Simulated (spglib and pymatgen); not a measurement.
## Cu4Se3O10: a form to analyse

The cell below is in an arbitrary setting: basis, origin, orientation and order of atoms are not standard.

```xyz
34
Lattice="4.6759 9.4332 7.4956 -3.3019 9.4332 7.4956 3.4650 1.3572 7.4956" Properties=species:S:1:pos:R:3 pbc="T T T"
Cu    -0.1964     8.0869     8.7726
Cu     1.7249    10.7190    13.9424
Cu     5.6026    15.9158    18.8887
Cu     6.0537     8.1469    12.0565
Cu     2.1991    15.7770    14.6477
Cu     2.6544     6.4227     8.1093
Cu     3.6813    13.2838    13.7190
Cu    -0.2579     6.8685     5.5180
O      0.6777    14.5386    14.8598
O      3.4027    13.9624    15.5622
O      3.8883    11.4550    14.4033
O      3.0459    14.9730    13.0481
O      0.2988     3.3785     4.8337
O      1.6473     8.1138     7.9219
O      4.7285     9.4641    12.8015
O      2.8769    18.0562    17.3379
O      2.0035    10.0404    12.0992
O      2.5293     5.9466    10.3235
O      4.3660     7.2940     8.4698
O      1.1880     5.3112     7.5771
O      0.8278     8.4910    10.3932
O      4.5784    15.5118    17.2682
O      1.5179    12.5478    13.2580
O     -3.0335     9.8338     7.8364
O     -1.1047     7.6726     7.1176
O      0.2939    14.5318    12.2439
O      4.3421     7.2757    11.6959
O      4.2183    18.6916    20.0843
Se     4.8974    14.1036    16.3597
Se     0.6248     4.3312     3.4852
Se     4.6183     8.8811     9.1849
Se     0.5088     9.8992    11.3017
Se     0.1297    13.4714    13.6088
Se     5.2765    10.5314    14.0525
```

Find the space group, the conventional cell and the occupied Wyckoff positions.

Triclinic, point group -1, Pearson symbol aP34; the primitive cell holds 34 atoms. Sites, in one of the equivalent choices of origin:

Space group P-1 (No. 2); a = 7.978 Å, b = 8.166 Å, c = 8.369 Å, α = 77.19°, β = 65.54°, γ = 81.47°

```
atom  site  symmetry       x       y       z
----  ----  --------  ------  ------  ------
Cu      2i         1  0.3213  0.4492  0.6090
Cu      2i         1  0.0892  0.5625  0.2633
Cu      2i         1  0.5140  0.3713  0.1748
Cu      2i         1  0.6046  0.1613  0.4851
Se      2i         1  0.1619  0.1870  0.4704
Se      2i         1  0.9479  0.2822  0.1198
Se      2i         1  0.4024  0.7964  0.1626
O       2i         1  0.5298  0.3855  0.3956
O       2i         1  0.1423  0.2911  0.6373
O       2i         1  0.3724  0.0805  0.4236
O       2i         1  0.2370  0.3489  0.2883
O       2i         1  0.7833  0.3289  0.0321
O       2i         1  0.0893  0.5373  0.7848
O       2i         1  0.8514  0.1340  0.2997
O       2i         1  0.5184  0.6424  0.0414
O       2i         1  0.2231  0.6882  0.3343
O       2i         1  0.4564  0.2040  0.7310
```

The structure is the DFT-relaxed one (GGA, GGA+U or r2SCAN) of Materials Project entry mp-541147. Analysis: spglib and pymatgen, 0.01 Å.
